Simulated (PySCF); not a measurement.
Gas-phase reaction: Zn + 2 OH ⇌ Zn(OH)2

Energies from PySCF (xtb for GFN2), thermal terms from the rigid-rotor harmonic-oscillator model, ideal gas at 1 bar. † marks an energy on the PBE0/def2-TZVP geometry and frequencies; other levels use their own. Open shells (unrestricted): OH (multiplicity 2, electronic degeneracy 4); the rest are closed-shell singlets. GFN2 has no spin-polarisation term. Spin-orbit splitting is ignored; it lowers the true energy and changes the entropy of OH. Zn: all electrons, no relativistic terms. No R ln 2 is added for the mirror-image form of Zn(OH)2. Zn(OH)2: computed as isolated molecules; such fragments, hydroxides, amides, oligomers or adducts are transient or little studied in the gas. The harmonic model lacks anharmonicity and excited electronic states, which grow with temperature; levels with a mode under 35 cm⁻¹ are left out. Warning, point group unlike the PBE0 one: Zn(OH)2 (GFN2-xTB).

| level | ΔE electronic, kJ | ΔH°(298 K), kJ | ΔS°(298 K), J/K | ΔG°(1000 K), kJ |
|---|---|---|---|---|
| BLYP/def2-TZVP† | -563 | -549 | -243 | -305 |
| GFN2-xTB | -786 | -775 | -234 | -542 |
| HF/def2-TZVP† | -356 | -341 | -243 | -98 |
| LDA/def2-TZVP† | -756 | -741 | -243 | -498 |
| ωB97M-V/def2-TZVP† | -599 | -584 | -243 | -341 |
| ωB97X-V/def2-TZVP† | -611 | -596 | -243 | -353 |
ΔH° is lowest at GFN2-xTB and highest at HF/def2-TZVP†. No reference value is set beside these.
